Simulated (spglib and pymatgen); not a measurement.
# Na2GeSe3: one structure

Space group P2₁/c (No. 14); a = 7.113 Å, b = 16.113 Å, c = 6.083 Å, α = γ = 90.00°, β = 114.01°

```json
[
 {"atom": "Na", "site": "4e", "symmetry": "1", "x": "0.5700", "y": "0.1674", "z": "0.0303"},
 {"atom": "Na", "site": "4e", "symmetry": "1", "x": "0.2163", "y": "0.0245", "z": "0.3331"},
 {"atom": "Ge", "site": "4e", "symmetry": "1", "x": "0.0288", "y": "0.8302", "z": "0.3413"},
 {"atom": "Se", "site": "4e", "symmetry": "1", "x": "0.6230", "y": "0.3532", "z": "0.0550"},
 {"atom": "Se", "site": "4e", "symmetry": "1", "x": "0.0564", "y": "0.1928", "z": "0.3193"},
 {"atom": "Se", "site": "4e", "symmetry": "1", "x": "0.1960", "y": "0.4389", "z": "0.3382"}
]
```

Problem. Treat the ions as point charges Na +1, Ge +4, Se -2: what are the Madelung potentials and the lattice sum per formula unit?

Solution. Ewald energy -130.03 eV per Na2GeSe3 (-12546 kJ/mol). Potentials: Na (4e at 0.570, 0.167, 0.030) -8.93 V, Na (4e at 0.216, 0.024, 0.333) -10.80 V, Ge (4e) -31.01 V, Se (4e at 0.623, 0.353, 0.055) 18.48 V, Se (4e at 0.056, 0.193, 0.319) 22.52 V, Se (4e at 0.196, 0.439, 0.338) 17.15 V (zero of potential: the cell average). This is the point-charge term alone, without repulsion, polarisation or covalency.

Structure: Materials Project mp-28278, relaxed with DFT. Worked out with spglib and pymatgen to 0.01 Å.
